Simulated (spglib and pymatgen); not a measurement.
Simulated powder pattern, Cu Kα1, λ = 1.54056 Å (kinematic, ideal powder, no thermal factors, no anomalous dispersion; the 14 strongest lines at most, above 1 %, up to 2θ = 90°):

```json
[
 {"2θ (°)": "17.00", "I/Imax (%)": "28"},
 {"2θ (°)": "24.13", "I/Imax (%)": "20"},
 {"2θ (°)": "38.60", "I/Imax (%)": "80"},
 {"2θ (°)": "42.45", "I/Imax (%)": "77"},
 {"2θ (°)": "45.16", "I/Imax (%)": "100"},
 {"2θ (°)": "49.42", "I/Imax (%)": "42"},
 {"2θ (°)": "51.85", "I/Imax (%)": "26"},
 {"2θ (°)": "55.73", "I/Imax (%)": "14"},
 {"2θ (°)": "58.71", "I/Imax (%)": "24"},
 {"2θ (°)": "67.15", "I/Imax (%)": "7.6"},
 {"2θ (°)": "72.48", "I/Imax (%)": "7.5"},
 {"2θ (°)": "75.09", "I/Imax (%)": "23"},
 {"2θ (°)": "77.67", "I/Imax (%)": "42"},
 {"2θ (°)": "79.58", "I/Imax (%)": "12"}
]
```

Question: To which candidate does the pattern belong?
A. Ta3(Ni10B3)2, Fm-3m (No. 225), a = b = c = 10.4924 Å, α = β = γ = 90.00°
B. Ta2(Ni7B2)3, Fm-3m (No. 225), a = b = c = 10.4235 Å, α = β = γ = 90.00°
C. Ta2Ni3Se8, Pbam (No. 55), a = 10.7300 Å, b = 14.9368 Å, c = 3.4735 Å, α = β = γ = 90.00°
D. Ta2NiSe7, C2/m (No. 12), a = 14.6834 Å, b = 3.5150 Å, c = 18.6495 Å, α = γ = 90.00°, β = 107.78°

Answer: B, Ta2(Ni7B2)3, Fm-3m (No. 225), a = b = c = 10.4235 Å, α = β = γ = 90.00°

Other candidates: Ta3(Ni10B3)2, DFT-relaxed, Materials Project mp-1194177; Ta2NiSe7, DFT-relaxed, Materials Project mp-541183; Ta2Ni3Se8, DFT-relaxed, Materials Project mp-541509.

The structure is the DFT-relaxed one (GGA, GGA+U or r2SCAN) of Materials Project entry mp-1192512. (spglib and pymatgen; tolerance 0.01 Å.)
